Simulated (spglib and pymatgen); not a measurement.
**DyAlSi structure problem**

The cell below is in an arbitrary setting: basis, origin, orientation and order of atoms are not standard.

```
DyAlSi
1.0
   -8.89199     3.89809    -0.43980
    9.68687   -10.87482     3.84717
    4.41244    -5.12204     3.90024
Al Dy Si
2 2 2
Cartesian
  4.13075  -8.35242   4.87158
  0.80464  -6.09739   3.78657
  6.94861  -9.54149   5.67570
  5.86228  -6.67448   2.86047
 -0.19437  -4.00211   3.23445
  3.13174  -6.25714   4.31946
```

Question: Reduce this cell to its standard setting and name the space group.

Answer: Tetragonal, point group 4mm, Pearson symbol tI12; the primitive cell holds 6 atoms. Sites, in one of the equivalent choices of origin:

Space group I4₁md (No. 109); a = 4.095 Å, b = 4.095 Å, c = 14.496 Å, α = 90.00°, β = 90.00°, γ = 90.00°

```tsv
atom	site	symmetry	x	y	z
Dy	4a	2mm.	0.0000	0.0000	0.1240
Al	4a	2mm.	0.0000	0.0000	0.7078
Si	4a	2mm.	0.0000	0.0000	0.5432
```

Coordinates from mp-1225273 of the Materials Project (computed, not measured). Analysis: spglib and pymatgen, 0.01 Å.
